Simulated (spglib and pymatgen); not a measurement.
# TiAsPd in P-62m

Space group P-62m (No. 189); a = 6.594 Å, b = 6.594 Å, c = 3.825 Å, α = 90.00°, β = 90.00°, γ = 120.00°

```json
[
 {"atom": "Ti", "site": "3f", "symmetry": "m2m", "x": "0.0000", "y": "0.5941", "z": "0.0000"},
 {"atom": "As", "site": "2d", "symmetry": "-6..", "x": "0.3333", "y": "0.6667", "z": "0.5000"},
 {"atom": "As", "site": "1a", "symmetry": "-62m", "x": "0.0000", "y": "0.0000", "z": "0.0000"},
 {"atom": "Pd", "site": "3g", "symmetry": "m2m", "x": "0.7378", "y": "0.7378", "z": "0.5000"}
]
```

Problem. Describe the stacking of atomic layers parallel to (100) and the surface mesh of an ideal cut.

Solution. Surface mesh 3.825 Å × 6.594 Å, angle 90.0°, area 25.22 Å². The stacking repeats (up to a lateral shift) every 5.711 Å. Layers (atoms within 0.1 Å grouped), per mesh:

```tsv
layer	height (Å)	atoms	gap to next (Å)
1	0.00	Pd	0.41
2	0.41	As	0.41
3	0.82	Ti	1.07
4	1.90	Ti	0.41
5	2.31	As	0.41
6	2.72	Pd	1.50
7	4.21	Ti As Pd	1.50
```

The structure is the DFT-relaxed one (GGA, GGA+U or r2SCAN) of Materials Project entry mp-1206921. By spglib and pymatgen, symprec 0.01 Å.
